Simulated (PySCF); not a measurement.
Gas-phase reaction: 2 AlH2Cl + C6H5 (phenyl) ⇌ AlHCl2 + Al + 2 C3H4 (cyclic)

Energies from PySCF (xtb for GFN2), thermal terms from the rigid-rotor harmonic-oscillator model, ideal gas at 1 bar. † marks an energy on the PBE0/def2-TZVP geometry and frequencies; other levels use their own. Open shells (unrestricted): C6H5 (phenyl) (multiplicity 2), Al (multiplicity 2, electronic degeneracy 6); the rest are closed-shell singlets. GFN2 has no spin-polarisation term. Spin-orbit splitting is ignored; it lowers the true energy and changes the entropy of Al. B3LYP is the form with VWN-RPA correlation. AlH2Cl, AlHCl2: computed as isolated molecules; such fragments, hydroxides, amides, oligomers or adducts are transient or little studied in the gas. The harmonic model lacks anharmonicity and excited electronic states, which grow with temperature; levels with a mode under 35 cm⁻¹ are left out.

ΔH° and ΔS° at 298 K: B3LYP/def2-TZVP† 446 kJ, 144 J/K; BLYP/def2-TZVP† 435 kJ, 144 J/K; GFN2-xTB 729 kJ, 143 J/K; PBE0/def2-QZVP† 438 kJ, 144 J/K; PBE0/def2-TZVP 439 kJ, 144 J/K.

With the heat capacities included, give log10 K (1 bar) at 600, 800, 1000, 1800, 2500 K from B3LYP/def2-TZVP†, BLYP/def2-TZVP†, GFN2-xTB, PBE0/def2-QZVP†, PBE0/def2-TZVP.


```json
[
 {"T (K)": "600", "B3LYP/def2-TZVP†": "-31.3", "BLYP/def2-TZVP†": "-30.3", "GFN2-xTB": "-56.1", "PBE0/def2-QZVP†": "-30.6", "PBE0/def2-TZVP": "-30.7"},
 {"T (K)": "800", "B3LYP/def2-TZVP†": "-21.7", "BLYP/def2-TZVP†": "-20.9", "GFN2-xTB": "-40.3", "PBE0/def2-QZVP†": "-21.1", "PBE0/def2-TZVP": "-21.2"},
 {"T (K)": "1000", "B3LYP/def2-TZVP†": "-15.9", "BLYP/def2-TZVP†": "-15.3", "GFN2-xTB": "-30.8", "PBE0/def2-QZVP†": "-15.5", "PBE0/def2-TZVP": "-15.5"},
 {"T (K)": "1800", "B3LYP/def2-TZVP†": "-5.7", "BLYP/def2-TZVP†": "-5.4", "GFN2-xTB": "-14.1", "PBE0/def2-QZVP†": "-5.5", "PBE0/def2-TZVP": "-5.5"},
 {"T (K)": "2500", "B3LYP/def2-TZVP†": "-2.3", "BLYP/def2-TZVP†": "-2.0", "GFN2-xTB": "-8.4", "PBE0/def2-QZVP†": "-2.1", "PBE0/def2-TZVP": "-2.1"}
]
```
